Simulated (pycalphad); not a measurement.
All values are pycalphad results on the COST 507 light-alloy database (1999) (1 atm), not direct measurements. These are 1990s assessments: newer ones move some temperatures and phases. Amounts are mole fractions of atoms.

**Question.** Give the equilibrium state of Fe-64.22Mn (wt.%) at 697 °C.

**Answer.** fcc, fraction 0.508, with 60.1 Mn wt.%; α-Mn, fraction 0.492, with 68.5 Mn wt.%.

**Question.** Give the equilibrium state of Fe-64.22Mn (wt.%) at 777 °C.

**Answer.** fcc, fraction 0.685, with 62.2 Mn wt.%; β-Mn, fraction 0.315, with 68.6 Mn wt.%.
